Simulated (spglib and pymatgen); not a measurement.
Space group P6₃/mmc (No. 194); a = 5.450 Å, b = 5.450 Å, c = 4.303 Å, α = 90.00°, β = 90.00°, γ = 120.00°

```tsv
atom	site	symmetry	x	y	z
Re	2d	-6m2	0.6667	0.3333	0.2500
Ru	6h	mm2	0.1676	0.3352	0.2500
```

Q: What layers does a cut along (110) meet, and what is the surface unit cell?

A: Surface mesh 4.303 Å × 9.439 Å, angle 90.0°, area 40.61 Å². The stacking repeats (up to a lateral shift) every 2.725 Å. Layers (atoms within 0.1 Å grouped), per mesh:

| layer | height (Å) | atoms | gap to next (Å) |
|---|---|---|---|
| 1 | 0.00 | Re2 Ru2 | 1.36 |
| 2 | 1.36 | Ru4 | 1.36 |

Coordinates from mp-862630 of the Materials Project (computed, not measured). Worked out with spglib and pymatgen to 0.01 Å.
